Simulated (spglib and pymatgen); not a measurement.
**Nb4Co2N: one structure**

The cell below is in an arbitrary setting: basis, origin, orientation and order of atoms are not standard.

```
CELL_PARAMETERS angstrom
    -13.21747     4.46833    -2.92561
      1.06559    -5.23876    10.33946
      5.07156     4.17441    -4.95942
ATOMIC_POSITIONS crystal
  Co 0.12441 0.96838 0.36357
  Co 0.62441 0.37592 0.86357
  Co 0.93949 0.69100 0.49373
  Co 0.62441 0.37592 0.17865
  Co 0.93949 0.00608 0.80881
  Co 0.43949 0.59854 0.99373
  Co 0.12441 0.28346 0.67865
  Co 0.43949 0.59854 0.30881
  N  0.53195 0.98723 0.08619
  N  0.53195 0.48723 0.58619
  N  0.03195 0.48723 0.08619
  N  0.03195 0.48723 0.58619
  Nb 0.28195 0.67623 0.83619
  Nb 0.78195 0.92623 0.96419
  Nb 0.78195 0.29823 0.70819
  Nb 0.78195 0.92623 0.33619
  Nb 0.40995 0.55423 0.59219
  Nb 0.03195 0.98723 0.58619
  Nb 0.65395 0.42023 0.58019
  Nb 0.53195 0.98723 0.58619
  Nb 0.28195 0.04823 0.83619
  Nb 0.53195 0.48723 0.08619
  Nb 0.78195 0.29823 0.33619
  Nb 0.15395 0.67023 0.08019
  Nb 0.28195 0.67623 0.46419
  Nb 0.90995 0.30423 0.09219
  Nb 0.28195 0.04823 0.20819
  Nb 0.03195 0.98723 0.08619
```

Task: Reduce this cell to its standard setting and name the space group.

Result: Cubic, point group m-3m, Pearson symbol cF112; the primitive cell holds 28 atoms. Sites, in one of the equivalent choices of origin:

Space group Fd-3m, origin choice 1 (No. 227); a = 11.640 Å, b = 11.640 Å, c = 11.640 Å, α = 90.00°, β = 90.00°, γ = 90.00°

```csv
atom,site,symmetry,x,y,z
Nb,16c,.-3m,0.1250,0.1250,0.1250
Nb,48f,2.mm,0.0000,0.0000,0.3140
Co,32e,.3m,0.3288,0.3288,0.3288
N,16d,.-3m,0.6250,0.6250,0.6250
```

The structure is the DFT-relaxed one (GGA, GGA+U or r2SCAN) of Materials Project entry mp-1193905. By spglib and pymatgen, symprec 0.01 Å.
